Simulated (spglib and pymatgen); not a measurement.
**VW in Cmmm**

Space group Cmmm (No. 65); a = 3.090 Å, b = 4.439 Å, c = 4.271 Å, α = 90.00°, β = 90.00°, γ = 90.00°

| atom | site | symmetry | x | y | z |
|---|---|---|---|---|---|
| V | 2a | mmm | 0.0000 | 0.0000 | 0.0000 |
| W | 2c | mmm | 0.0000 | 0.5000 | 0.5000 |

The cell is strained by +3 % along [110]; perpendicular directions and fractional coordinates are kept.

Q: Give the symmetry of the changed crystal and its independent sites.

A: Monoclinic, point group 2/m (order 4, from 8), Pearson symbol mP2. Geometry alone; nothing is said of energy. Sites in one of the equivalent settings:

Space group P2/m (No. 10); a = 2.7142 Å, b = 4.2714 Å, c = 2.7854 Å, α = 90.00°, β = 110.87°, γ = 90.00°

```tsv
atom	site	symmetry	x	y	z
V	1a	2/m	0.0000	0.0000	0.0000
W	1h	2/m	0.5000	0.5000	0.5000
```

The structure is the DFT-relaxed one (GGA, GGA+U or r2SCAN) of Materials Project entry mp-1216231. Analysis: spglib and pymatgen, 0.01 Å.
